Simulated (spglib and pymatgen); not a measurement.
## NdScSb in I4/mmm

Space group I4/mmm (No. 139); a = b = 4.482 Å, c = 16.515 Å, α = β = γ = 90.00°

```csv
atom,site,symmetry,x,y,z
Nd,4e,4mm,0.0000,0.0000,0.1757
Sc,4c,mmm.,0.0000,0.5000,0.0000
Sb,4e,4mm,0.0000,0.0000,0.3740
```

The cell is strained by +3 % along [111]; perpendicular directions and fractional coordinates are kept.

Question: Which space group has the crystal after this change?

Answer: Monoclinic, point group 2/m (order 4, from 16), Pearson symbol mS12. Geometry alone; nothing is said of energy. Sites in one of the equivalent settings:

Space group C2/m (No. 12); a = 6.3639 Å, b = 6.3392 Å, c = 8.9924 Å, α = γ = 90.00°, β = 109.59°

```csv
atom,site,symmetry,x,y,z
Nd,4i,m,0.1757,0.0000,0.3515
Sc,4e,-1,0.2500,0.2500,0.0000
Sb,4i,m,0.1260,0.5000,0.2520
```

Coordinates from mp-1077443 of the Materials Project (computed, not measured). (spglib and pymatgen; tolerance 0.01 Å.)
